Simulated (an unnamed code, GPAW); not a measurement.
A GPAW input for a self-consistent single point of Hg (P1, 3 atoms in the cell) (DFT LDA (Perdew-Wang 92), plane waves, GPAW PAW datasets LDA (gpaw-data 1.0.1)):

```python
from ase import Atoms
from ase.units import GPa
from gpaw import GPAW

atoms = Atoms(['Hg', 'Hg', 'Hg'],
              cell=[[5.357366, 0.000000, 0.000000],
                    [-2.678683, 4.639615, 0.000000],
                    [0.000000, 0.000000, 3.121516]],
              scaled_positions=[[0.303027, 0.658952, 0.482888],
                                [0.678085, 0.340673, 0.497452],
                                [0.018888, 0.000375, 0.019659]],
              pbc=True)

calc = GPAW(mode={'name': 'pw', 'ecut': 550},
            xc='LDA',
            kpts=(5, 5, 7),
            occupations={'name': 'fermi-dirac', 'width': 0.1},
            nbands=-11,
            symmetry={'symmorphic': False, 'tolerance': 0.0005},
            maxiter=120)

atoms.calc = calc

energy = atoms.get_potential_energy()
print('Energy (eV):', round(energy, 6))
forces = atoms.get_forces()
print('Forces (eV/Ang):')
print(forces.round(5))
stress = atoms.get_stress()
print('Stress (GPa, Voigt):', (stress / GPa).round(4))
```

**Question.** Translate this input to the unnamed code.

**Answer.** This is the input that was run; spellings and numerical settings could be chosen otherwise.

Input for the unnamed code:
```yaml
crystal:
  lattice:
    - [5.35736600, 0.00000000, 0.00000000]
    - [-2.67868300, 4.63961500, 0.00000000]
    - [0.00000000, 0.00000000, 3.12151600]
  atoms:
    - { symbol: Hg, position: [0.30302700, 0.65895200, 0.48288800] }
    - { symbol: Hg, position: [0.67808500, 0.34067300, 0.49745200] }
    - { symbol: Hg, position: [0.01888800, 0.00037500, 0.01965900] }
kpoints:
  mp_grid:
    grid: [5, 5, 7]
hamiltonian:
  xc: lda
  pseudopotentials:
    paw: { folder: ./paw }
    kind: paw
scf:
  occupations:
    method: fermi_dirac
    width: 0.0073 Ry
output:
  forces: true
  eigenvalues: true
  stress: true
```

Basis settings and potentials, where a program has them, do not carry over. This input uses DFT, LDA (PW92), plane waves, PAW files made with PBE. LDA parametrisations can differ slightly between programs. The width in Ry is rounded to four decimals.

The starting cell comes from a database of computed structures (which also holds hypothetical and non-ambient phases and stackings), without a prior relaxation at this level. Its atoms were displaced at random from the sites of space group no. 191. For this run, on top of that: lattice scaled by 0.98.
